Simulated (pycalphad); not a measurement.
All values are pycalphad results on the COST 507 light-alloy database (1999) (1 atm), not direct measurements. The data set is of 1999 and partly superseded. Diffusion is slow at the low end, where real alloys seldom reach equilibrium.

**Cu-5.44Y (at.%): equilibrium cooling sequence**

```json
[
 {"T (K)": "1262.5", "phases above": "liquid", "phases below": "fcc + liquid"},
 {"T (K)": "1152.8", "phases above": "fcc + liquid", "phases below": "CU6Y + fcc"}
]
```

Changes were sought between steps of 50 K, so a narrower field can be missed.

Database names, with the compositions (at.%) that they take in these runs: CU6Y: Cu 85-87 Y 13-15.
